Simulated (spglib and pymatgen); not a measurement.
The cell below is in an arbitrary setting: basis, origin, orientation and order of atoms are not standard.

```cif
data_Li12O8Zn2
_chemical_formula_sum 'Li12 O8 Zn2'
_space_group_name_H-M_alt 'P 1'
_space_group_IT_number 1
_cell_length_a 7.94994
_cell_length_b 4.60691
_cell_length_c 9.16275
_cell_angle_alpha 90.000
_cell_angle_beta 54.811
_cell_angle_gamma 54.585
loop_
_space_group_symop_operation_xyz
  'x, y, z'
loop_
_atom_site_label
_atom_site_type_symbol
_atom_site_fract_x
_atom_site_fract_y
_atom_site_fract_z
_atom_site_occupancy
Li1 Li 0.30425 0.54159 0.79781 1
Li2 Li 0.42941 0.91643 0.73523 1
Li3 Li 0.36683 0.02241 0.51652 1
Li4 Li 0.42941 0.41643 0.23523 1
Li5 Li 0.86683 0.47901 0.73523 1
Li6 Li 0.36683 0.93561 0.01652 1
Li7 Li 0.86683 0.47901 0.29781 1
Li8 Li 0.36683 0.43561 0.01652 1
Li9 Li 0.36683 0.52241 0.51652 1
Li10 Li 0.86683 0.97901 0.79781 1
Li11 Li 0.86683 0.97901 0.23523 1
Li12 Li 0.30425 0.04159 0.29781 1
O1 O 0.13059 0.93279 0.25276 1
O2 O 0.13059 0.43279 0.01652 1
O3 O 0.60307 0.96031 0.01652 1
O4 O 0.60307 0.02523 0.51652 1
O5 O 0.60307 0.52523 0.28028 1
O6 O 0.13059 0.99771 0.75276 1
O7 O 0.13059 0.49771 0.51652 1
O8 O 0.60307 0.46031 0.78028 1
Zn1 Zn 0.86683 0.47901 0.01652 1
Zn2 Zn 0.86683 0.97901 0.51652 1
```

What is the symmetry of this crystal? Give space group, standard cell and sites.

Tetragonal, point group 4/mmm, Pearson symbol tP22; the primitive cell holds 22 atoms. Sites, in one of the equivalent choices of origin:

Space group P4₂/nmc, origin choice 1 (No. 137); a = 6.4790 Å, b = 6.4790 Å, c = 4.6069 Å, α = 90.00°, β = 90.00°, γ = 90.00°

```
atom  site  symmetry       x       y       z
----  ----  --------  ------  ------  ------
Li      4d      2mm.  0.5000  0.0000  0.0434
Li      8f       ..2  0.2187  0.2187  0.0000
Zn      2b      -4m2  0.0000  0.0000  0.5000
O       8g       .m.  0.2638  0.0000  0.2825
```

Structure: Materials Project mp-14495, relaxed with DFT. (spglib and pymatgen; tolerance 0.01 Å.)
